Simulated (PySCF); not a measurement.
Gas-phase reaction: WO2Cl2 + 4 ClO = WCl6 + 2 O3

Method: PySCF energies (xtb for GFN2) plus ideal-gas RRHO corrections (1 bar). † marks an energy on the PBE0/def2-TZVP geometry and frequencies; other levels use their own. Open shells (unrestricted): ClO (multiplicity 2); the rest are closed-shell singlets. GFN2 has no spin-polarisation term. Spin-orbit splitting is ignored; it lowers the true energy and changes the entropy of ClO. W: scalar-relativistic def2 core potential, no spin-orbit coupling. Strong static correlation: O3.

LDA/def2-TZVP† gives ΔH°(298 K) = -190 kJ.

Q: What do ωB97X-V/def2-TZVP†, GFN2-xTB, PBE0/def2-TZVP give?

A: ωB97X-V/def2-TZVP†: 110 kJ; GFN2-xTB: -509 kJ; PBE0/def2-TZVP: 75 kJ. For scale, ΔH°(298 K) is -190 kJ at this level, 94 kJ at ωB97M-V/def2-TZVP†, and runs from -509 to 143 kJ over the 13 levels computed.
